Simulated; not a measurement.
Input and output of a self-consistent single point for FeAl (P4mm, 2 atoms in the cell) (unnamed code).

Computed with LDA (PW92), default PAW files made with PBE (plane waves; the unnamed code).

The change in words: lattice scaled by 0.98; kpoints.mp_grid.grid: 11 11 11 → 10 10 10; scf.occupations.width: 0.1 eV → 0.05 eV. Reference geometry:
```yaml
crystal:
  lattice:
    - [2.91873, 0.00000, 0.00000]
    - [0.00000, 2.91873, 0.00000]
    - [0.00000, 0.00000, 2.91873]
  atoms:
    - { symbol: Al, position: [0.50000, 0.50000, 0.51713] }
    - { symbol: Fe, position: [0.00000, 0.00000, 0.00000] }
```

Reference input (self-consistent single point, DFT, LDA (PW92), plane waves, default PAW files made with PBE): basis.ecutwfc = 420 eV; kpoints.mp_grid.grid = 11 11 11; hamiltonian.xc = lda; hamiltonian.pseudopotentials = {kind: paw} (the program's default PAW files); scf.occupations.method = fermi_dirac; scf.occupations.width = 0.1 eV. This run's input differs from it in these lines:

Input for the unnamed code:
```diff
@@ -3,7 +3,7 @@
   lattice:
-    - [2.918730, 0.000000, 0.000000]
-    - [0.000000, 2.918730, 0.000000]
-    - [0.000000, 0.000000, 2.918730]
+    - [2.860355, 0.000000, 0.000000]
+    - [0.000000, 2.860355, 0.000000]
+    - [0.000000, 0.000000, 2.860355]
   atoms:
-    - { symbol: Al, position_ang: [1.459365, 1.459365, 1.509366] }
+    - { symbol: Al, position_ang: [1.430178, 1.430178, 1.479178] }
     - { symbol: Fe, position_ang: [0.000000, 0.000000, 0.000000] }
@@ -13,3 +13,3 @@
   mp_grid:
-    grid: [11, 11, 11]
+    grid: [10, 10, 10]
 hamiltonian:
@@ -21,3 +21,3 @@
     method: fermi_dirac
-    width: 0.1
+    width: 0.05
 output:
```

Log, with long lists cut:

```
SCF iter   1: F=—  HF=-4933.620770 eV  |F-HF|=—  |Δ(HF+E_count)|=         —  Δρ=1.07e-2  dr2=1.10e-2  ethr=1.77e-3  ⟨swp⟩=4.5  Hψ=8262  notcnv=0
all-band conjugate gradients solve this SCF's bands
preconditioner: auto → none
SCF iter   2: F=—  HF=-4933.619137 eV  |F-HF|=—  |Δ(HF+E_count)|=   1.63e-3  Δρ=4.15e-3  dr2=1.49e-3  ethr=5.77e-5  ⟨swp⟩=2.1  Hψ=3313  notcnv=0  defer=7
   [... lines left out ...]
SCF iter   4: F=—  HF=-4933.618877 eV  |F-HF|=—  |Δ(HF+E_count)|=   1.93e-5  Δρ=1.32e-4  dr2=3.30e-6  ethr=3.51e-7  ⟨swp⟩=1.1  Hψ=1782  notcnv=0  defer=7
iter 5 did not close the SCF: its close was put off for the readings that it lacked (scf_convergence_deferred on its scf_iter line)
SCF iter   5: F=-4933.618876 eV  HF=-4933.618876 eV  |F-HF|=5.78e-9  |Δ(HF+E_count)|=   4.49e-7  Δρ=6.81e-6  dr2=8.95e-9  ethr=1.74e-8  ⟨swp⟩=2.4  Hψ=2164  notcnv=0  defer=7
SCF iter   6: F=-4933.618876 eV  HF=-4933.618876 eV  |F-HF|=9.09e-10  |Δ(HF+E_count)|=   1.70e-9  Δρ=2.14e-6  dr2=1.29e-9  ethr=4.71e-11  ⟨swp⟩=2.1  Hψ=5842  notcnv=0
SCF 1 converged in 6 iterations: F = -4933.618876 eV  dr2 = 1.29e-9
Free energy (F): -4933.618876 eV
Internal energy: -4933.596131 eV  (E = F + TS)
E sigma→0 (E₀):  -4933.607504 eV
Entropy (-TS):   -0.022745 eV (-11.373 meV/atom)
Fermi energy:    13.888454 eV
--- Forces (eV/Å), atoms counted from 1 ---
  atom   1  Al     0.00000000     0.00000000    -0.37162797
  atom   2  Fe    -0.00000000     0.00000000     0.37164191
--- Stress (GPa, compression-positive) ---
       -9.334967       0.000000       0.000000
        0.000000      -9.334967       0.000000
        0.000000       0.000000      -9.507823
  P = ⅓ Tr σ = -9.3926 GPa (-93.926 kbar)
  The stress holds the Pulay correction. Without it, at fixed plane waves, as pw.x and ABINIT print it: P = -9.5190 GPa
```

The run converged in 6 iterations. Against the reference run the free energy drops by 46.1 meV/atom, the pressure goes from -17.84 to -9.39 GPa and the largest force goes from 0.300 to 0.372 eV/Å. The full log also holds: “iter 5 did not close the SCF: its close was put off for the readings that it lacked (scf_convergence_deferred on its scf_iter line)”.

The starting cell has typed, rounded lattice constants, without a prior relaxation at this level. Its lattice was rescaled by up to half a per cent. One atom was moved a little off its site on purpose. For this run, on top of that: lattice scaled by 0.98. Spin polarisation is off. With a pressure of about -9 GPa the cell is away from its equilibrium volume at this level. The unnamed code's pressure includes its estimate of the finite-basis (Pulay) stress.
